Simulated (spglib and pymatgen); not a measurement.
Simulated powder pattern, Co Kα, λ = 1.79026 Å (kinematic, ideal powder, no thermal factors, no anomalous dispersion; the 14 strongest lines at most, above 1 %, up to 2θ = 90°):

| 2θ (°) | I/Imax (%) |
|---|---|
| 14.74 | 55 |
| 29.74 | 53 |
| 30.94 | 96 |
| 34.22 | 84 |
| 37.26 | 29 |
| 37.40 | 67 |
| 38.40 | 100 |
| 40.97 | 66 |
| 41.70 | 44 |
| 45.27 | 34 |
| 47.83 | 38 |
| 50.48 | 57 |
| 61.65 | 32 |
| 64.49 | 29 |

Which structure gives this pattern?
A) Ce2P3Au, Pnma (No. 62), a = 7.7389 Å, b = 4.1984 Å, c = 16.1256 Å, α = β = γ = 90.00°
B) Pr2P3Au, Pnma (No. 62), a = 7.7902 Å, b = 4.2128 Å, c = 16.3699 Å, α = β = γ = 90.00°
C) Ce2Co12P7, P-6 (No. 174), a = b = 9.0197 Å, c = 3.6328 Å, α = β = 90.00°, γ = 120.00°
D) Nd2P3Au, P2₁/c (No. 14), a = 4.1916 Å, b = 7.7705 Å, c = 16.7182 Å, α = γ = 90.00°, β = 104.04°

A, Ce2P3Au, Pnma (No. 62), a = 7.7389 Å, b = 4.1984 Å, c = 16.1256 Å, α = β = γ = 90.00°

Other candidates: Nd2P3Au, DFT-relaxed, Materials Project mp-29972; Pr2P3Au, DFT-relaxed, Materials Project mp-579779; Ce2Co12P7, DFT-relaxed, Materials Project mp-1191328.

Structure: Materials Project mp-628664, relaxed with DFT. (spglib and pymatgen; tolerance 0.01 Å.)
